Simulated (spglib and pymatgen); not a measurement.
Simulated powder pattern, Fe Kα, λ = 1.93735 Å (kinematic, ideal powder, no thermal factors, no anomalous dispersion; the 14 strongest lines at most, above 1 %, up to 2θ = 90°):

| 2θ (°) | I/Imax (%) |
|---|---|
| 19.53 | 11 |
| 29.14 | 24 |
| 34.17 | 11 |
| 39.66 | 24 |
| 43.62 | 25 |
| 45.51 | 100 |
| 56.54 | 5.8 |
| 58.11 | 8.2 |
| 60.41 | 15 |
| 71.97 | 19 |
| 79.45 | 3.5 |
| 81.44 | 21 |
| 88.08 | 24 |
| 89.40 | 17 |

Q: Pick the candidate that matches the pattern.
(A) HgTe, F-43m (No. 216), a = b = c = 6.5800 Å, α = β = γ = 90.00°
(B) NaHg3, P6₃/mmc (No. 194), a = b = 6.5946 Å, c = 5.2149 Å, α = β = 90.00°, γ = 120.00°
(C) Na3P, P6₃/mmc (No. 194), a = b = 4.9202 Å, c = 8.7652 Å, α = β = 90.00°, γ = 120.00°
(D) NaH, Fm-3m (No. 225), a = b = c = 4.7728 Å, α = β = γ = 90.00°

A: B, NaHg3, P6₃/mmc (No. 194), a = b = 6.5946 Å, c = 5.2149 Å, α = β = 90.00°, γ = 120.00°

Other candidates: NaH, DFT-relaxed, Materials Project mp-23870; HgTe, DFT-relaxed, Materials Project mp-2730; Na3P, DFT-relaxed, Materials Project mp-1598.

Structure: Materials Project mp-1186152, relaxed with DFT. Worked out with spglib and pymatgen to 0.01 Å.
